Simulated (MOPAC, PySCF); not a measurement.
C$_{2}$H$_{6}$N$_{2}$O, SMILES `C(=N/CN)/O`, neutral singlet in the gas phase. 

Cartesian coordinates (Å):
```xyz
11

N     -0.9205     0.8353     0.1849
C     -0.7758    -0.5853    -0.2257
N      0.5447    -0.9426    -0.6800
C      1.5639    -0.3979    -0.1478
O      1.6099     0.5579     0.7910
H     -0.9291     1.4320    -0.6373
H     -1.8021     0.9756     0.6674
H     -1.4857    -0.8474    -1.0183
H     -1.0281    -1.1947     0.6521
H      2.5589    -0.7138    -0.4600
H      0.6640     0.8809     0.8736
```
Charge 0, spin multiplicity 1.

All levels are single points at this geometry (r2SCAN-D4/def2-TZVP); Pople sets use spherical d functions. Orbital energies aren't observables, and empty levels follow the basis.

```tsv
level	HOMO (eV)	LUMO (eV)	gap (eV)	dipole (D)	vertical IE, Delta-SCF (eV)
PBE-D3(BJ)/def2-TZVP in PySCF	-5.87	-0.61	5.26	3.11	9.19
r2SCAN-D4/def2-TZVP in PySCF	-6.16	-0.28	5.89	3.12	9.32
B3LYP/3-21G in PySCF	-6.25	1.08	7.34	3.71	–
B3LYP/6-311+G** in PySCF	-7.18	-0.45	6.73	3.19	–
M06-2X/6-31G* in PySCF	-8.38	2.00	10.38	3.25	–
PBE/6-31G* in PySCF	-5.43	0.00	5.43	3.25	8.95
HF/STO-3G in PySCF	-7.80	8.75	16.55	3.01	–
AM1 in MOPAC	-10.24	1.43	11.67	2.50	–
PM6 in MOPAC	-10.24	0.98	11.22	3.13	–
```
